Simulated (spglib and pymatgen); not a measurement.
# Sc$_{2}$AlSi$_{2}$ structure problem

```cif
data_Al2Sc4Si4
_chemical_formula_sum 'Sc4 Al2 Si4'
_space_group_name_H-M_alt 'P4/mbm'
_space_group_IT_number 127
_space_group_name_Hall '-P 4 2ab'
_cell_length_a 6.57784
_cell_length_b 6.57784
_cell_length_c 4.01475
_cell_angle_alpha 90.000
_cell_angle_beta 90.000
_cell_angle_gamma 90.000
loop_
_atom_site_label
_atom_site_type_symbol
_atom_site_symmetry_multiplicity
_atom_site_Wyckoff_symbol
_atom_site_fract_x
_atom_site_fract_y
_atom_site_fract_z
_atom_site_occupancy
Sc1 Sc 4 h 0.32402 0.17598 0.50000 1
Al1 Al 2 a 0.00000 0.00000 0.00000 1
Si1 Si 4 g 0.12610 0.37390 0.00000 1
```

Question: List the strongest reflections for neutron radiation (λ = 1.5401 Å).

Answer: Simulated powder pattern, neutron, λ = 1.5401 Å (kinematic, ideal powder, no thermal factors, coherent scattering alone; the 30 strongest lines at most, above 1 %, up to 2θ = 90°):

| 2θ (°) | I/Imax (%) | hkl |
|---|---|---|
| 19.06 | 5.2 | (110) |
| 22.12 | 10 | (001) |
| 27.08 | 11 | (200) |
| 30.35 | 19 | (210) |
| 35.24 | 34 | (201) |
| 37.87 | 100 | (211) |
| 38.67 | 6.5 | (220) |
| 43.46 | 24 | (310) |
| 45.12 | 22 | (002) |
| 49.93 | 4.7 | (320) |
| 53.41 | 6.4 | (202) |
| 55.34 | 13 | (212) |
| 55.84 | 3.3 | (400) |
| 57.72 | 19 | (410) |
| 59.56 | 13 | (330) |
| 60.90 | 6.1 | (222) |
| 62.58 | 35 | (411) |
| 64.34 | 20 | (331) |
| 64.43 | 26 | (312) |
| 69.55 | 5.7 | (322) |
| 74.51 | 4.3 | (402) |
| 76.13 | 26 | (412) |
| 76.81 | 9.7 | (203) |
| 77.66 | 14 | (511) |
| 77.74 | 18 | (332) |
| 78.42 | 32 | (213) |
| 80.94 | 3.4 | (422) |
| 82.44 | 21 | (521) |
| 86.10 | 7.6 | (530) |
| 89.24 | 9.3 | (600) |

The structure is the DFT-relaxed one (GGA, GGA+U or r2SCAN) of Materials Project entry mp-10676. By spglib and pymatgen, symprec 0.01 Å.
